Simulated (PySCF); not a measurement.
Gas-phase reaction: 3 AlCl₂NH₂ + 2 AlH = 4 AlH₂Cl + 3 N + AlCl₂

Computed with PySCF and rigid-rotor harmonic-oscillator thermochemistry at 1 bar. † marks an energy on the PBE0/def2-TZVP geometry and frequencies. MP2 freezes the core. Open shells (unrestricted): N (multiplicity 4), AlCl₂ (multiplicity 2); the rest are closed-shell singlets. B3LYP is the form with VWN-RPA correlation. AlCl₂NH₂, AlH₂Cl: computed as isolated molecules; such fragments, hydroxides, amides, oligomers or adducts are transient or little studied in the gas. MP2 isn't extrapolated to the basis-set limit; its ΔH°(298 K) is 1531.7 kJ in def2-SVP and 1676.9 kJ in def2-TZVPP. The harmonic model lacks anharmonicity and excited electronic states, which grow with temperature; levels with a mode under 35 cm⁻¹ are left out.

ΔH° and ΔS° at 298 K: B3LYP/def2-TZVP† 1662 kJ, 419 J/K; BLYP/def2-TZVP† 1696 kJ, 419 J/K; HF/def2-TZVP† 847 kJ, 419 J/K; M06-2X/def2-TZVP† 1713 kJ, 419 J/K; MP2/def2-SVP† 1532 kJ, 419 J/K; MP2/def2-TZVPP† 1677 kJ, 419 J/K.

Problem. With the heat capacities included, give log10 K (1 bar) at 500, 800, 1600, 1800, 2000 K from B3LYP/def2-TZVP†, BLYP/def2-TZVP†, HF/def2-TZVP†, M06-2X/def2-TZVP†, MP2/def2-SVP†, MP2/def2-TZVPP†.

Solution. 
| T (K) | B3LYP/def2-TZVP† | BLYP/def2-TZVP† | HF/def2-TZVP† | M06-2X/def2-TZVP† | MP2/def2-SVP† | MP2/def2-TZVPP† |
|---|---|---|---|---|---|---|
| 500 | -151.8 | -155.3 | -66.6 | -157.0 | -138.1 | -153.3 |
| 800 | -86.6 | -88.8 | -33.4 | -89.9 | -78.1 | -87.6 |
| 1600 | -32.3 | -33.4 | -5.7 | -33.9 | -28.0 | -32.8 |
| 1800 | -26.2 | -27.2 | -2.6 | -27.7 | -22.4 | -26.7 |
| 2000 | -21.4 | -22.3 | -0.1 | -22.7 | -18.0 | -21.8 |
